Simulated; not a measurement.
Potential energy curve for C2, singlet.

- CASSCF(8,8)/cc-pVDZ
- RMP2 = unnamed code with MP2 on RHF/cc-pVDZ, frozen core
- RKS-PBE0 = restricted PBE0/cc-pVDZ

Total energies in hartree (comparable only within one method and basis):

```csv
R / Å,"CASSCF(8,8)",RMP2,RKS-PBE0
0.92,-75.26387,-75.31156,-75.42981
0.99,-75.42921,-75.48548,-75.59457
1.08,-75.55159,-75.61673,-75.71599
1.13,-75.58919,-75.60608,-75.75284
1.17,-75.60801,-75.59213,-75.77095
1.23,-75.62197,-75.58563,-75.78371
1.25,-75.62360,-75.58694,-75.78491
1.28,-75.62379,-75.59783,-75.78443
1.33,-75.61918,-75.60948,-75.77864
1.35,-75.61595,-75.61226,-75.77498
1.45,-75.59192,-75.61449,-75.75620
1.55,—,-75.60438,-75.74061
1.71,—,-75.57787,-75.70817
1.89,—,-75.54700,-75.66663
2.06,—,-75.50219,-75.62867
2.22,—,-75.40926,-75.59597
2.53,—,-75.34997,-75.54259
2.77,—,-75.33811,-75.51012
3.05,—,-75.33185,-75.48054
```

Dashes: no converged value, or the column stops at the first point that the program doubted or that broke a chosen test of continuity, which isn't proof of a fault.

The scan ran from 0.92 to 4.98 Å; beyond the distances shown full CI changes its symmetry label. The restricted form behind RMP2, RKS-PBE0 keeps the bonding electrons paired and can't separate into open-shell fragments. The T1 diagnostic of CCSD on the restricted reference of RMP2 exceeds 0.045 at 1.13 to 1.23, 2.06 to 2.53 Å.
